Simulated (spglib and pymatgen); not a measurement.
```
CELL_PARAMETERS angstrom
      9.36899     0.00000     0.00000
      0.00000     2.77247     0.00000
      0.00000     0.00000    11.09515
ATOMIC_POSITIONS crystal
  Li 0.25547 0.25000 0.86734
  Li 0.74453 0.75000 0.13266
  Li 0.24453 0.75000 0.36734
  Li 0.75547 0.25000 0.63266
  Ru 0.90920 0.25000 0.39574
  Ru 0.09080 0.75000 0.60426
  Ru 0.59080 0.75000 0.89574
  Ru 0.40920 0.25000 0.10426
  Ru 0.94335 0.25000 0.87985
  Ru 0.05665 0.75000 0.12015
  Ru 0.55665 0.75000 0.37985
  Ru 0.44335 0.25000 0.62015
  O  0.03641 0.25000 0.72247
  O  0.96359 0.75000 0.27753
  O  0.46359 0.75000 0.22247
  O  0.53641 0.25000 0.77753
  O  0.90534 0.25000 0.06212
  O  0.09466 0.75000 0.93788
  O  0.59466 0.75000 0.56212
  O  0.40534 0.25000 0.43788
  O  0.70445 0.25000 0.33188
  O  0.29555 0.75000 0.66812
  O  0.79555 0.75000 0.83188
  O  0.20445 0.25000 0.16812
  O  0.11489 0.25000 0.46462
  O  0.88511 0.75000 0.53538
  O  0.38511 0.75000 0.96462
  O  0.61489 0.25000 0.03538
```

**Question.** Give it as an XYZ file.

**Answer.** 
```xyz
28
Lattice="9.3690 0.0000 0.0000 0.0000 2.7725 0.0000 0.0000 0.0000 11.0951" Properties=species:S:1:pos:R:3 pbc="T T T"
Li     2.3935     0.6931     9.6233
Li     6.9755     2.0794     1.4719
Li     2.2910     2.0794     4.0757
Li     7.0780     0.6931     7.0195
Ru     8.5183     0.6931     4.3908
Ru     0.8507     2.0794     6.7044
Ru     5.5352     2.0794     9.9384
Ru     3.8338     0.6931     1.1568
Ru     8.8382     0.6931     9.7621
Ru     0.5308     2.0794     1.3331
Ru     5.2152     2.0794     4.2145
Ru     4.1537     0.6931     6.8807
O      0.3411     0.6931     8.0159
O      9.0279     2.0794     3.0792
O      4.3434     2.0794     2.4683
O      5.0256     0.6931     8.6268
O      8.4821     0.6931     0.6892
O      0.8869     2.0794    10.4059
O      5.5714     2.0794     6.2368
O      3.7976     0.6931     4.8583
O      6.6000     0.6931     3.6823
O      2.7690     2.0794     7.4129
O      7.4535     2.0794     9.2298
O      1.9155     0.6931     1.8653
O      1.0764     0.6931     5.1550
O      8.2926     2.0794     5.9401
O      3.6081     2.0794    10.7026
O      5.7609     0.6931     0.3925
```

Structure: Materials Project mp-1193147, relaxed with DFT. Worked out with spglib and pymatgen to 0.01 Å.
